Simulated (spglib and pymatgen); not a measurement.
SrGa₄Au₃ in P4/mmm

```cif
data_Au3Ga4Sr
_chemical_formula_sum 'Sr1 Ga4 Au3'
_space_group_name_H-M_alt 'P4/mmm'
_space_group_IT_number 123
_space_group_name_Hall '-P 4 2'
_cell_length_a 4.36835
_cell_length_b 4.36835
_cell_length_c 8.66494
_cell_angle_alpha 90.000
_cell_angle_beta 90.000
_cell_angle_gamma 90.000
loop_
_atom_site_label
_atom_site_type_symbol
_atom_site_symmetry_multiplicity
_atom_site_Wyckoff_symbol
_atom_site_fract_x
_atom_site_fract_y
_atom_site_fract_z
_atom_site_occupancy
Sr1 Sr 1 b 0.00000 0.00000 0.50000 1
Ga1 Ga 4 i 0.00000 0.50000 0.17214 1
Au1 Au 2 h 0.50000 0.50000 0.33867 1
Au2 Au 1 a 0.00000 0.00000 0.00000 1
```

Task: What layers does a cut along (110) meet, and what is the surface unit cell?

Result: Surface mesh 6.178 Å × 8.665 Å, angle 90.0°, area 53.53 Å². The stacking repeats (up to a lateral shift) every 3.089 Å. Layers (atoms within 0.1 Å grouped), per mesh:

| layer | height (Å) | atoms | gap to next (Å) |
|---|---|---|---|
| 1 | 0.00 | Ga4 | 1.54 |
| 2 | 1.54 | Au3 Sr | 1.54 |

Coordinates from mp-1208621 of the Materials Project (computed, not measured). By spglib and pymatgen, symprec 0.01 Å.
